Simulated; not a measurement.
Input file for the program: R-r2SCAN/def2-TZVPP on C2H6BBr (SMILES CCBBr), a point of a torsion scan.

Input for the program:
```yaml
crystal:
  periodic: [false, false, false]
  atoms:
    - {symbol: C, position_ang: [-0.87608193, 0.75045224, -0.09206145]}
    - {symbol: C, position_ang: [-0.22140739, -0.64536136, -0.15898074]}
    - {symbol: B, position_ang: [1.29075490, -0.53842775, 0.27769941]}
    - {symbol: Br, position_ang: [2.60715124, -0.20305295, -0.99518951]}
    - {symbol: H, position_ang: [-0.82038948, 1.15279132, 0.91751311]}
    - {symbol: H, position_ang: [-1.92254724, 0.68769688, -0.38086765]}
    - {symbol: H, position_ang: [-0.37533227, 1.44273913, -0.76663326]}
    - {symbol: H, position_ang: [-0.33834180, -1.01604800, -1.18098721]}
    - {symbol: H, position_ang: [-0.78995439, -1.31150721, 0.49445872]}
    - {symbol: H, position_ang: [1.62309217, -0.60565344, 1.40027377]}
basis:
  gaussian:
    orbitals: def2-TZVPP
hamiltonian:
  xc: {name: r2SCAN}
scf: {lower_state_search: off}
```

It printed:

```
WARN dft: RAYON_NUM_THREADS=1 ignored (pool sized by the plan → 1); use --threads N
Functional definition: r2SCAN
these checks for a lower state are left out or cut short: stability, starts, cluster_reference, orbital_swaps, neighbouring_geometries, increment
integrals: 0.14 GiB planned
1259 factors; their error is unknown
mean field: 1.06 GiB planned
mean field evaluation 1: about -72882.2465 eV, gradient 6.9e1 eV
mean field evaluation 2: about -72861.7824 eV, gradient 1.1e2 eV
mean field evaluation 4: about -72894.0759 eV, gradient 5.5e0 eV
mean field evaluation 8: about -72894.1117 eV, gradient 5.9e-1 eV
mean field evaluation 16: about -72894.1122 eV, gradient 2.1e-5 eV
mean field -72894.11215646 eV, -2678.8092123461 hartree, gradient 1.3e-6 eV, S^2 0.000000; 0 other end points of the search recorded, 0 dependent functions left out
reference -72894.11216825 eV, -2678.8092127792 hartree; 29, 29 occupied and 196, 196 virtual orbitals, 1259 factors
Total energy: -72894.11216825 eV, -2678.8092127792 hartree
Checks for a lower state left out: stability, starts, cluster_reference, orbital_swaps, neighbouring_geometries, increment
```

The calculation finished and met its thresholds.

Cost: roughly 4 core-seconds.
